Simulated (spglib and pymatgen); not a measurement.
Space group Immm (No. 71); a = 5.3524 Å, b = 13.3283 Å, c = 14.0733 Å, α = β = γ = 90.00°

| atom | site | symmetry | x | y | z |
|---|---|---|---|---|---|
| Er | 8l | m.. | 0.0000 | 0.3528 | 0.3636 |
| Er | 4i | mm2 | 0.0000 | 0.0000 | 0.1975 |
| Er | 4g | m2m | 0.0000 | 0.2189 | 0.0000 |
| Er | 2d | mmm | 0.0000 | 0.5000 | 0.0000 |
| Fe | 16o | 1 | 0.2450 | 0.1439 | 0.3461 |
| Fe | 4i | mm2 | 0.0000 | 0.0000 | 0.4073 |
| Ge | 4e | 2mm | 0.2506 | 0.0000 | 0.0000 |
| Ge | 8l | m.. | 0.0000 | 0.2116 | 0.2054 |
| Ge | 4j | mm2 | 0.0000 | 0.5000 | 0.2082 |
| Ge | 4h | m2m | 0.0000 | 0.1726 | 0.5000 |

Which reflections appear in the electron diffraction pattern down [100]?

one of each Friedel pair, out to 0.42 1/Å (kinematic intensities, thin crystal, no double diffraction; above 0.5 % of the strongest):

| hkl | g (1/Å) | d (Å) | I (%) |
|---|---|---|---|
| 002 | 0.142 | 7.037 | 2.0 |
| 031 | 0.236 | 4.237 | 1.3 |
| 0 3 -1 | 0.236 | 4.237 | 1.3 |
| 040 | 0.300 | 3.332 | 2.7 |
| 024 | 0.321 | 3.111 | 0.9 |
| 0 2 -4 | 0.321 | 3.111 | 0.9 |
| 042 | 0.332 | 3.012 | 3.1 |
| 0 4 -2 | 0.332 | 3.012 | 3.1 |
| 015 | 0.363 | 2.754 | 1.2 |
| 0 1 -5 | 0.363 | 2.754 | 1.2 |
| 051 | 0.382 | 2.619 | 1.5 |
| 0 5 -1 | 0.382 | 2.619 | 1.5 |
| 044 | 0.413 | 2.419 | 79 |
| 0 4 -4 | 0.413 | 2.419 | 79 |
| 035 | 0.421 | 2.378 | 5.2 |
| 0 3 -5 | 0.421 | 2.378 | 5.2 |

Structure: Materials Project mp-1194174, relaxed with DFT. Worked out with spglib and pymatgen to 0.01 Å.
